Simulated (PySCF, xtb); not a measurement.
CH4Cl2FNSi, SMILES N[Si](Cl)(Cl)CF. The values are those of a single conformer.

Harmonic wavenumbers (cm⁻¹) from GFN2-xTB run with xtb 6.7.1 at its own minimum, in rising order: 35, 99, 127, 151, 174, 194, 211, 309, 441, 465, 525, 673, 755, 810, 928, 1027, 1201, 1282, 1438, 1484, 2954, 2962, 3474, 3510.

Question: What does PySCF with B3LYP-D3(BJ)/def2-SVP give at its own minimum? (Estimate from the structure and the level; the computed values follow.)

Answer: 65, 111, 129, 199, 207, 223, 268, 336, 348, 495, 581, 698, 746, 852, 920, 1082, 1238, 1319, 1448, 1528, 3017, 3077, 3577, 3675. Paired by order, the mean absolute difference is 47 cm⁻¹ and the zero-point energies are 36.1 and 37.4 kcal/mol.
